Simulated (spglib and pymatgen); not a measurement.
Hf$_{7}$Au$_{10}$ in Cmce

```cif
data_Au40Hf28
_chemical_formula_sum 'Hf28 Au40'
_space_group_name_H-M_alt 'Cmce'
_space_group_IT_number 64
_space_group_name_Hall '-C 2ac 2'
_cell_length_a 13.28908
_cell_length_b 9.79310
_cell_length_c 9.81571
_cell_angle_alpha 90.000
_cell_angle_beta 90.000
_cell_angle_gamma 90.000
loop_
_atom_site_label
_atom_site_type_symbol
_atom_site_symmetry_multiplicity
_atom_site_Wyckoff_symbol
_atom_site_fract_x
_atom_site_fract_y
_atom_site_fract_z
_atom_site_occupancy
Hf1 Hf 8 d 0.31011 0.00000 0.00000 1
Hf2 Hf 4 a 0.00000 0.00000 0.00000 1
Hf3 Hf 8 e 0.25000 0.25453 0.25000 1
Hf4 Hf 8 f 0.00000 0.31415 0.18768 1
Au1 Au 16 g 0.14607 0.00217 0.20768 1
Au2 Au 16 g 0.14680 0.20602 0.00044 1
Au3 Au 8 f 0.00000 0.10535 0.39733 1
```

### Question
How many optical modes are there at Γ, of which symmetry, and which show in IR and Raman spectra?

### Answer
Point group mmm, 34 atoms in the primitive cell, 102 modes. Γ = 12Ag + 12B1g + 11B2g + 13B3g + 11Au + 16B1u + 15B2u + 12B3u. Acoustic: B1u + B2u + B3u. IR active: 15B1u + 14B2u + 11B3u. Raman active: 12Ag + 12B1g + 11B2g + 13B3g. Silent: 11Au. (Labels as in phonopy's character tables, standard setting.)

The structure is the DFT-relaxed one (GGA, GGA+U or r2SCAN) of Materials Project entry mp-1212463. Analysis: spglib and pymatgen, 0.01 Å.
